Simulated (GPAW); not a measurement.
# C/Al(111): work function by functional and basis

Aim: the work function of both faces of C/Al(111), and its spread over functionals and bases.

Program: GPAW 26.7.0. Level of theory: GPAW, PAW setups; slab in vacuum, relaxation, in the first sound run; inputs show where later runs differ. Results are calculated unless marked as measured.

**1. Set-up**

The cell holds 5 atoms: 4 Al and 1 C. Its edges and angles: a = 2.864 Å, b = 2.864 Å, c = 26.985 Å, α = 90.0°, β = 90.0°, γ = 60.0°. Vacuum lies along c.

**2. Relaxing the atoms**

Forces are removed first; all later runs use this geometry. The lowest 2 atoms are held at bulk positions and keep their forces.

Input file run.py:

```python
import json
import numpy as np
from ase import Atoms
from ase.constraints import FixAtoms
from ase.optimize import BFGS
from gpaw import GPAW, PW

slab = Atoms(
    ['Al', 'Al', 'Al', 'Al', 'C'],
    positions=[
        [0.00000, 0.00000, 9.00000],
        [1.43189, 0.82670, 11.33827],
        [2.86378, 1.65341, 13.67654],
        [0.00000, 0.00000, 16.01481],
        [0.00000, 0.00000, 17.98481]],
    cell=[[2.86378, 0.0, 0.0], [1.43189, 2.48011, 0.0], [0.0, 0.0, 26.98481]],
    pbc=[True, True, False])

slab.calc = GPAW(mode=PW(500), xc='PBE', kpts={'size': (13, 13, 1), 'gamma': True},
                 occupations={'name': 'fermi-dirac', 'width': 0.1}, nbands='200%',
                 convergence={'density': 1e-05}, maxiter=200,
                 poissonsolver={'dipolelayer': 'xy'},
                 symmetry={'tolerance': 1e-3, 'extra_ids': [1, 1, 0, 0, 0]}, txt='slab.txt')
result = {}
slab.set_constraint(FixAtoms([0, 1]))
path = []
opt = BFGS(slab, maxstep=0.2)
opt.attach(lambda: path.append((slab.get_potential_energy(), slab.positions.tolist(), slab.get_forces().tolist())))
result['relaxed'] = bool(opt.run(fmax=0.03, steps=40))
result['path'] = path
energy = slab.get_potential_energy()
fermi = slab.calc.get_fermi_level()
v = slab.calc.get_electrostatic_potential().mean((0, 1)) - fermi
n = slab.calc.get_pseudo_density().mean((0, 1))
L = slab.cell[2, 2]
z = np.arange(len(v)) * L / len(v)
low, high = slab.positions[:, 2].min(), slab.positions[:, 2].max()
below, above = np.interp([low - 6.8, high + 6.8], z, v)
slopes = [np.interp(x, z, np.gradient(v, z)) for x in (low - 6.8, high + 6.8)]
eps = np.array([[slab.calc.get_eigenvalues(k, s) for k in range(len(slab.calc.get_ibz_k_points()))]
                for s in range(slab.calc.get_number_of_spins())]) - fermi
top, bottom = eps[eps < 0].max(), eps[eps > 0].min()
dipole = slab.get_dipole_moment()[2]
print(f'energy {energy:.4f} eV, Fermi level {fermi:.4f} eV, dipole {dipole:.5f} e A')
print(f'potential 6.8 A off the faces, from the Fermi level: lower {below:.4f} eV, upper {above:.4f} eV')
print(f'slope of the potential there: lower {slopes[0]:.5f}, upper {slopes[1]:.5f} eV/A')
print(f'nearest levels on the mesh: {top:.4f} and {bottom:.4f} eV')
print('magnetic moment', round(slab.get_magnetic_moment(), 3))
result.update(energy=energy, fermi=fermi, dipole=dipole, below=below, above=above, slopes=slopes, edges=[top, bottom],
              z=z.tolist(), v=v.tolist(), n=n.tolist(), positions=slab.positions.tolist(),
              forces=slab.get_forces(apply_constraint=False).tolist(), moments=slab.get_magnetic_moments().tolist())
json.dump(result, open('result.json', 'w'))
```

Started as:

```sh
OMP_NUM_THREADS=1 OPENBLAS_NUM_THREADS=1 python run.py
```

Log:

```text
Step          Energy          fmax
BFGS:    0      -18.545568        0.313291
BFGS:    1      -18.547780        0.211907
BFGS:    2      -18.549503        0.035537
BFGS:    3      -18.549530        0.027402
energy -18.5065 eV, Fermi level -0.8920 eV, dipole -0.12736 e A
potential 6.8 A off the faces, from the Fermi level: lower 4.2259 eV, upper 7.4732 eV
slope of the potential there: lower -0.00006, upper 0.00002 eV/A
nearest levels on the mesh: -0.0363 and 0.0436 eV
magnetic moment 0.0
```

The job ended after 1.8 min (1 thread of Arm Neoverse V2, shared host; peak memory 0.22 GiB).

Step by step:

```tsv
step	energy less that of the first step (eV)	largest force (eV/Å)
1	0.0000	0.3133
2	-0.0021	0.2119
3	-0.0035	0.0355
4	-0.0036	0.0274
```

The atoms that moved most (Å):

```tsv
atom	dx	dy	dz	length
C5	0.000	0.000	0.014	0.014
Al4	0.000	0.000	-0.012	0.012
```

The relaxed structure:

```xyz
5
Lattice="2.8638 0.0000 0.0000 1.4319 2.4801 0.0000 0.0000 0.0000 26.9848" Properties=species:S:1:pos:R:3
Al    0.0000    0.0000    9.0000
Al    1.4319    0.8267   11.3383
Al    2.8638    1.6534   13.6788
Al    0.0000    0.0000   16.0029
C     0.0000    0.0000   17.9990
```

Numbers from this step:

```yaml
dipole_along_the_normal: -0.1274 e·Å
levels_nearest_the_fermi_level_on_the_mesh: -0.03634, 0.04356 eV from the Fermi level
upper_work_function: 7.473 eV
lower_work_function: 4.226 eV
```

The electrostatic potential energy of an electron (without an applied field's), less the Fermi level, planar mean oscillates, so the rows of the table below give means over windows of 2.31 Å about each position, cut where the curve ends. Its maxima inside the range that stand out by 2 % of the span (Å: eV): 10.2: -0.446, 12.5: -0.387, 14.8: -0.413, 17.2: 1.66, 26.4: 7.47. Its minima: 9.0: -15.7, 11.4: -15.8, 13.7: -15.8, 16.0: -15.8, 18.0: -10.6.

The electrostatic potential energy of an electron (without an applied field's), less the Fermi level, planar mean by z; means over each step:

```tsv
z (Å)	electrostatic potential energy of an electron (without an applied field's), less the Fermi level, planar mean (eV)
1.16	4.36
3.46	4.23
5.77	4.17
8.08	-3.69
10.39	-6.95
12.70	-6.91
15.01	-6.97
17.32	-4.26
19.63	6.53
21.94	7.47
24.25	7.47
26.56	7.36
```

The pseudo valence density, planar mean oscillates, so the rows of the table below give means over windows of 1 Å about each position, cut where the curve ends. Its maxima inside the range that stand out by 2 % of the span (Å: e/Å³): 8.5: 0.185, 9.4: 0.197, 10.8: 0.201, 12.0: 0.199, 13.1: 0.198, 14.3: 0.201, 15.4: 0.200, 17.7: 0.392. Its minima: 9.1: 0.146, 10.2: 0.177, 11.4: 0.141, 12.5: 0.176, 13.7: 0.141, 14.8: 0.179, 16.0: 0.130.

Pseudo valence density, planar mean against z; means over each step:

z (Å), pseudo valence density, planar mean (e/Å³) and a bar:
```
        4      0.000 
        5      0.000 
        6      0.001 
        7      0.016 #
        8      0.109 #########
        9      0.171 ##############
       10      0.184 ###############
       11      0.176 ##############
       12      0.185 ###############
       13      0.185 ###############
       14      0.176 ##############
       15      0.187 ###############
       16      0.162 #############
       17      0.223 ##################
       18      0.369 ##############################
       19      0.103 ########
       20      0.005 
       21      0.000 
       22      0.000
```

The relaxation lowered the energy of the cell by 0.00357 eV (energies extrapolated to zero smearing; the optimiser's log prints free energies). The largest force left on a free atom is 0.027 eV/Å.

**3. Plane waves, PBE**

With the geometry fixed, the planar mean of the potential gives the vacuum level on each side.

This step: GPAW, PAW setups; slab in vacuum (GPAW 26.7.0).

run.py, as its differences from that of step 2:

```diff
@@ -3,4 +3,2 @@
 from ase import Atoms
-from ase.constraints import FixAtoms
-from ase.optimize import BFGS
 from gpaw import GPAW, PW
@@ -12,5 +10,5 @@
         [1.43189, 0.82670, 11.33827],
-        [2.86378, 1.65341, 13.67654],
-        [0.00000, 0.00000, 16.01481],
-        [0.00000, 0.00000, 17.98481]],
+        [2.86378, 1.65341, 13.67876],
+        [0.00000, -0.00000, 16.00288],
+        [0.00000, 0.00000, 17.99897]],
     cell=[[2.86378, 0.0, 0.0], [1.43189, 2.48011, 0.0], [0.0, 0.0, 26.98481]],
@@ -22,10 +20,4 @@
                  poissonsolver={'dipolelayer': 'xy'},
-                 symmetry={'tolerance': 1e-3, 'extra_ids': [1, 1, 0, 0, 0]}, txt='slab.txt')
+                 symmetry={'tolerance': 1e-3}, txt='slab.txt')
 result = {}
-slab.set_constraint(FixAtoms([0, 1]))
-path = []
-opt = BFGS(slab, maxstep=0.2)
-opt.attach(lambda: path.append((slab.get_potential_energy(), slab.positions.tolist(), slab.get_forces().tolist())))
-result['relaxed'] = bool(opt.run(fmax=0.03, steps=40))
-result['path'] = path
 energy = slab.get_potential_energy()
```

Log:

```text
energy -18.5065 eV, Fermi level -0.8921 eV, dipole -0.12742 e A
potential 6.8 A off the faces, from the Fermi level: lower 4.2261 eV, upper 7.4732 eV
slope of the potential there: lower -0.00005, upper 0.00001 eV/A
nearest levels on the mesh: -0.0363 and 0.0436 eV
magnetic moment 0.0
```

The job ended after 38 s (1 thread; peak memory 0.22 GiB).

This step gave:

* levels nearest the Fermi level on the mesh: -0.03633, 0.04356 eV from the Fermi level

The electrostatic potential energy of an electron (without an applied field's), less the Fermi level, planar mean oscillates, so the rows of the table below give means over windows of 2.31 Å about each position, cut where the curve ends. Its maxima inside the range that stand out by 2 % of the span (Å: eV): 10.2: -0.446, 12.5: -0.387, 14.8: -0.413, 17.2: 1.66, 25.6: 7.47. Its minima: 9.0: -15.7, 11.4: -15.8, 13.7: -15.8, 16.0: -15.8, 18.0: -10.6.

Table of electrostatic potential energy of an electron (without an applied field's), less the Fermi level, planar mean by z; means over each step:

(Unchanged from step 2.)

The pseudo valence density, planar mean by z:

z (Å), pseudo valence density, planar mean (e/Å³) and a bar:
```
      4.5      0.000 
      5.0      0.000 
      5.5      0.000 
      6.0      0.001 
      6.5      0.004 
      7.0      0.013 #
      7.5      0.041 ###
      8.0      0.106 ########
      8.5      0.185 ##############
      9.0      0.149 ############
      9.5      0.197 ###############
     10.0      0.178 ##############
     10.5      0.187 ###############
     11.0      0.187 ###############
     11.5      0.159 ############
     12.0      0.196 ###############
     12.5      0.177 ##############
     13.0      0.193 ###############
     13.5      0.161 ############
     14.0      0.184 ##############
     14.5      0.189 ###############
     15.0      0.181 ##############
     15.5      0.197 ###############
     16.0      0.130 ##########
     16.5      0.181 ##############
     17.0      0.202 ################
     17.5      0.330 ##########################
     18.0      0.387 ##############################
     18.5      0.286 ######################
     19.0      0.078 ######
     19.5      0.015 #
     20.0      0.003 
     20.5      0.001 
     21.0      0.000 
     21.5      0.000
```

Force by atom:

```tsv
atom	x (eV/Å)	y (eV/Å)	z (eV/Å)	size
Al1	0.0000	0.0000	-0.0970	0.0970
Al2	0.0000	0.0000	0.0375	0.0375
Al3	0.0000	0.0000	0.0074	0.0074
Al4	0.0000	0.0000	0.0274	0.0274
C5	0.0000	0.0000	0.0233	0.0233
```

The potential is flat to 4.9e-5 eV/Å where it is read, so the vacuum is wide enough.

**4. Self-consistent run: xc = "RPBE"**

The same geometry under RPBE, to see how far the functional moves the levels against the vacuum.

run.py, as its differences from that of step 3:

```diff
@@ -16,3 +16,3 @@
 
-slab.calc = GPAW(mode=PW(500), xc='PBE', kpts={'size': (13, 13, 1), 'gamma': True},
+slab.calc = GPAW(mode=PW(500), xc='RPBE', kpts={'size': (13, 13, 1), 'gamma': True},
                  occupations={'name': 'fermi-dirac', 'width': 0.1}, nbands='200%',
```

Log:

```text
energy -17.2659 eV, Fermi level -0.7992 eV, dipole -0.12664 e A
potential 6.8 A off the faces, from the Fermi level: lower 4.1493 eV, upper 7.3764 eV
slope of the potential there: lower -0.00005, upper 0.00001 eV/A
nearest levels on the mesh: -0.0379 and 0.0485 eV
magnetic moment 0.0
```

Wall time 38 s (1 thread); peak memory 0.22 GiB.

This step gave:

| Item | Value |
| --- | --- |
| dipole along the normal | -0.1266 e·Å |
| levels nearest the Fermi level on the mesh | -0.03787, 0.04847 eV from the Fermi level |
| upper work function | 7.376 eV |
| lower work function | 4.149 eV |

The electrostatic potential energy of an electron (without an applied field's), less the Fermi level, planar mean oscillates, so the rows of the table below give means over windows of 2.31 Å about each position, cut where the curve ends. Its maxima inside the range that stand out by 2 % of the span (Å: eV): 10.2: -0.530, 12.5: -0.468, 14.8: -0.494, 17.2: 1.58, 26.0: 7.38. Its minima: 9.0: -15.8, 11.4: -16.0, 13.7: -16.0, 16.0: -15.9, 18.0: -10.7.

The electrostatic potential energy of an electron (without an applied field's), less the Fermi level, planar mean by z; means over each step:

z (Å), electrostatic potential energy of an electron (without an applied field's), less the Fermi level, planar mean (eV) and a bar from the least value:
```
     1.16        4.3 ########################
     3.46        4.1 #######################
     5.77        4.1 #######################
     8.08       -3.8 #######
    10.39       -7.1 
    12.70       -7.0 
    15.01       -7.1 
    17.32       -4.4 ######
    19.63        6.4 ############################
    21.94        7.4 ##############################
    24.25        7.4 ##############################
    26.56        7.3 ##############################
```

The pseudo valence density, planar mean oscillates, so the rows of the table below give means over windows of 1 Å about each position, cut where the curve ends. Its maxima inside the range that stand out by 2 % of the span (Å: e/Å³): 8.5: 0.184, 9.4: 0.196, 10.8: 0.200, 12.0: 0.198, 13.1: 0.198, 14.3: 0.200, 15.4: 0.199, 17.7: 0.391. Its minima: 9.1: 0.146, 10.2: 0.178, 11.4: 0.141, 12.5: 0.178, 13.7: 0.141, 14.8: 0.180, 16.0: 0.130.

Table of pseudo valence density, planar mean by z; means over each step:

z (Å), pseudo valence density, planar mean (e/Å³) and a bar:
```
        4      0.000 
        5      0.000 
        6      0.001 
        7      0.016 #
        8      0.110 #########
        9      0.171 ##############
       10      0.185 ###############
       11      0.176 ##############
       12      0.185 ###############
       13      0.185 ###############
       14      0.176 ##############
       15      0.187 ###############
       16      0.162 #############
       17      0.223 ##################
       18      0.369 ##############################
       19      0.103 ########
       20      0.005 
       21      0.000 
       22      0.000
```

Force by atom:

```tsv
atom	x (eV/Å)	y (eV/Å)	z (eV/Å)	size
Al1	0.000	0.000	-0.163	0.163
Al2	0.000	0.000	0.038	0.038
Al3	0.000	0.000	0.005	0.005
Al4	0.000	0.000	-0.053	0.053
C5	0.000	0.000	0.172	0.172
```

The upper face's work function is 7.376 eV, against 7.473 eV in the first plane-wave PBE run at this geometry.

**5. Self-consistent run: xc = "revPBE"**

The same geometry under revPBE, to see how far the functional moves the levels against the vacuum.

run.py, as its differences from that of step 4:

```diff
@@ -16,3 +16,3 @@
 
-slab.calc = GPAW(mode=PW(500), xc='RPBE', kpts={'size': (13, 13, 1), 'gamma': True},
+slab.calc = GPAW(mode=PW(500), xc='revPBE', kpts={'size': (13, 13, 1), 'gamma': True},
                  occupations={'name': 'fermi-dirac', 'width': 0.1}, nbands='200%',
```

Log:

```text
energy -17.4275 eV, Fermi level -0.8101 eV, dipole -0.12668 e A
potential 6.8 A off the faces, from the Fermi level: lower 4.1505 eV, upper 7.3788 eV
slope of the potential there: lower -0.00005, upper 0.00001 eV/A
nearest levels on the mesh: -0.0378 and 0.0474 eV
magnetic moment 0.0
```

Elapsed: 37 s, on 1 thread; peak memory 0.22 GiB.

This step gave:

```
dipole along the normal                    : -0.1267 e·Å
levels nearest the Fermi level on the mesh : -0.03778, 0.04736 eV from the Fermi level
upper work function                        : 7.379 eV
lower work function                        : 4.150 eV
```

The electrostatic potential energy of an electron (without an applied field's), less the Fermi level, planar mean oscillates, so the rows of the table below give means over windows of 2.31 Å about each position, cut where the curve ends. Its maxima inside the range that stand out by 2 % of the span (Å: eV): 10.2: -0.512, 12.5: -0.450, 14.8: -0.476, 17.2: 1.60, 24.9: 7.38. Its minima: 9.0: -15.8, 11.4: -15.9, 13.7: -15.9, 16.0: -15.9, 18.0: -10.7.

Table of electrostatic potential energy of an electron (without an applied field's), less the Fermi level, planar mean by z; means over each step:

z (Å), electrostatic potential energy of an electron (without an applied field's), less the Fermi level, planar mean (eV) and a bar from the least value:
```
     1.16        4.3 ########################
     3.46        4.2 #######################
     5.77        4.1 #######################
     8.08       -3.8 #######
    10.39       -7.0 
    12.70       -7.0 
    15.01       -7.0 
    17.32       -4.3 ######
    19.63        6.4 ############################
    21.94        7.4 ##############################
    24.25        7.4 ##############################
    26.56        7.3 ##############################
```

The upper face's work function is 7.379 eV, against 7.473 eV in the first plane-wave PBE run at this geometry.

**6. Self-consistent run: xc = "vdW-DF2"**

The same geometry under vdW-DF2, to see how far the functional moves the levels against the vacuum (the van der Waals functionals take revPBE setups).

run.py, as its differences from that of step 5:

```diff
@@ -16,3 +16,3 @@
 
-slab.calc = GPAW(mode=PW(500), xc='revPBE', kpts={'size': (13, 13, 1), 'gamma': True},
+slab.calc = GPAW(mode=PW(500), xc='vdW-DF2', kpts={'size': (13, 13, 1), 'gamma': True},
                  occupations={'name': 'fermi-dirac', 'width': 0.1}, nbands='200%',
```

Log:

```text
energy -111.5734 eV, Fermi level -1.0986 eV, dipole -0.13980 e A
potential 6.8 A off the faces, from the Fermi level: lower 4.3970 eV, upper 7.9594 eV
slope of the potential there: lower -0.00008, upper 0.00002 eV/A
nearest levels on the mesh: -0.0451 and 0.0593 eV
magnetic moment 0.0
```

The job ended after 55 s (1 thread; peak memory 0.38 GiB).

Numbers from this step:

```
dipole along the normal                    : -0.1398 e·Å
levels nearest the Fermi level on the mesh : -0.04512, 0.05932 eV from the Fermi level
upper work function                        : 7.959 eV
lower work function                        : 4.397 eV
```

The electrostatic potential energy of an electron (without an applied field's), less the Fermi level, planar mean oscillates, so the rows of the table below give means over windows of 2.36 Å about each position, cut where the curve ends. Its maxima inside the range that stand out by 2 % of the span (Å: eV): 10.2: -0.490, 12.5: -0.423, 14.8: -0.448, 17.3: 1.56, 25.3: 7.96. Its minima: 9.0: -15.6, 11.4: -15.8, 13.7: -15.8, 16.0: -15.7, 18.0: -10.4.

The electrostatic potential energy of an electron (without an applied field's), less the Fermi level, planar mean by z; means over each step:

```tsv
z (Å)	electrostatic potential energy of an electron (without an applied field's), less the Fermi level, planar mean (eV)
1.18	4.54
3.54	4.40
5.90	4.29
8.26	-4.72
10.62	-7.03
12.98	-6.99
15.34	-6.96
17.70	-1.89
20.06	7.68
22.42	7.96
24.78	7.96
```

The upper face's work function is 7.959 eV, against 7.473 eV in the first plane-wave PBE run at this geometry.

**7. Self-consistent run: xc = "LDA"**

The same geometry under LDA, to see how far the functional moves the levels against the vacuum.

run.py, as its differences from that of step 6:

```diff
@@ -16,3 +16,3 @@
 
-slab.calc = GPAW(mode=PW(500), xc='vdW-DF2', kpts={'size': (13, 13, 1), 'gamma': True},
+slab.calc = GPAW(mode=PW(500), xc='LDA', kpts={'size': (13, 13, 1), 'gamma': True},
                  occupations={'name': 'fermi-dirac', 'width': 0.1}, nbands='200%',
```

Log:

```text
energy -20.6638 eV, Fermi level -1.0859 eV, dipole -0.12915 e A
potential 6.8 A off the faces, from the Fermi level: lower 4.3959 eV, upper 7.6870 eV
slope of the potential there: lower -0.00005, upper 0.00001 eV/A
nearest levels on the mesh: -0.0301 and 0.0293 eV
magnetic moment 0.0
```

The job ended after 36 s (1 thread; peak memory 0.21 GiB).

Numbers from this step:

```
dipole along the normal                    : -0.1292 e·Å
levels nearest the Fermi level on the mesh : -0.03013, 0.02931 eV from the Fermi level
upper work function                        : 7.687 eV
lower work function                        : 4.396 eV
```

The upper face's work function is 7.687 eV, against 7.473 eV in the first plane-wave PBE run at this geometry.

(Continued in part 2 of 2.)

[Logs are printed without paths, hosts, clocks, repeated set-up lines and the standing remarks that a program may print on its own settings, such as how far it seeks lower states.]

[Hosts, paths, dates, database ids (printed as entryN), source tags and the programs' standing remarks are cut or masked in the printed files.]
